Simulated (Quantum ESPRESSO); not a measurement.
```
CELL_PARAMETERS angstrom
      0.00000     4.70641     4.70641
      4.70641     0.00000     4.70641
      4.70641     4.70641     0.00000
ATOMIC_POSITIONS crystal
  K  0.75000 0.75000 0.75000
  K  0.25000 0.25000 0.25000
  Rb 0.50000 0.50000 0.50000
  As 0.00000 0.00000 0.00000
  F  0.78046 0.21954 0.21954
  F  0.21954 0.78046 0.78046
  F  0.21954 0.78046 0.21954
  F  0.78046 0.21954 0.78046
  F  0.21954 0.21954 0.78046
  F  0.78046 0.78046 0.21954
```
The geometry is a computed Materials Project entry, not a measured one. It is K2RbAsF6 in Fm-3m; whether this form has been observed was not checked. Stability against distortions was not tested.

A lattice sum over point charges, one formal value an element (K +1, Rb +1, As +3, F -1), with no Sternheimer factor, costs far less than a self-consistent run. Taken along the main axis of each site's self-consistent tensor, it gives:

```tsv
site	V along that axis, point charges (a.u.)
F (atoms 5, 6, 7, 8, 9, 10)	0.085
```

### Question
How do the values of PBE PAW (JTH datasets; density from pw.x of a modified build of Quantum ESPRESSO, gradients reconstructed from it by a script) compare?

### Answer
```
site  Vzz, PAW (a.u.)  PAW over point charges
----  ---------------  ----------------------
F               0.654                     7.6
```
  Cores are frozen. Against all-electron runs on small test molecules, this scheme's |Vzz| missed by −6 to +4 % (−29 % in KF) on F.
